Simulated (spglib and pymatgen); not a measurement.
Simulated powder pattern, Cu Kα, λ = 1.54184 Å (kinematic, ideal powder, no thermal factors, no anomalous dispersion; the 14 strongest lines at most, above 1 %, up to 2θ = 90°):

```csv
2θ (°),I/Imax (%)
13.99,27
16.60,100
17.83,77
22.73,20
23.23,19
24.91,18
28.19,21
28.93,19
29.61,24
30.32,49
30.42,68
31.12,34
39.19,18
40.22,18
```

### Question
To which candidate does the pattern belong?
A) KVH6SO9, P2₁ (No. 4), a = 6.2813 Å, b = 9.9509 Å, c = 6.6244 Å, α = γ = 90.00°, β = 107.11°
B) K2CaH2S2O9, P2₁/m (No. 11), a = 6.3350 Å, b = 7.2129 Å, c = 9.9254 Å, α = γ = 90.00°, β = 103.61°
C) RbVH6SO9, P2₁ (No. 4), a = 6.3005 Å, b = 10.1286 Å, c = 6.7765 Å, α = γ = 90.00°, β = 108.05°
D) K2TeH6SO10, P-1 (No. 2), a = 6.3627 Å, b = 6.6993 Å, c = 13.4122 Å, α = 102.31°, β = 90.51°, γ = 117.12°

### Answer
A, KVH6SO9, P2₁ (No. 4), a = 6.2813 Å, b = 9.9509 Å, c = 6.6244 Å, α = γ = 90.00°, β = 107.11°

Other candidates: K2TeH6SO10, DFT-relaxed, Materials Project mp-1211923; RbVH6SO9, DFT-relaxed, Materials Project mp-554329; K2CaH2S2O9, DFT-relaxed, Materials Project mp-23723.

Structure: Materials Project mp-560059, relaxed with DFT. Analysis: spglib and pymatgen, 0.01 Å.
